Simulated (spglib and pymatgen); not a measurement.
Space group P4/nmm, origin choice 1 (No. 129); a = b = 3.9543 Å, c = 10.5264 Å, α = β = γ = 90.00°

```
atom  site  symmetry       x       y       z
----  ----  --------  ------  ------  ------
Tb      2c       4mm  0.0000  0.5000  0.2246
Ag      2b      -4m2  0.5000  0.5000  0.5000
As      2a      -4m2  0.0000  0.0000  0.0000
As      2c       4mm  0.5000  0.0000  0.3158
```

**Question.** Expand the sites to the full conventional cell.

**Answer.** 8 atoms, in fractional coordinates:

```
atom       x       y       z
----  ------  ------  ------
Tb    0.0000  0.5000  0.2246
Tb    0.5000  0.0000  0.7754
Ag    0.0000  0.0000  0.5000
Ag    0.5000  0.5000  0.5000
As    0.0000  0.0000  0.0000
As    0.5000  0.5000  0.0000
As    0.0000  0.5000  0.6842
As    0.5000  0.0000  0.3158
```

The structure is the DFT-relaxed one (GGA, GGA+U or r2SCAN) of Materials Project entry mp-1206043. (spglib and pymatgen; tolerance 0.01 Å.)
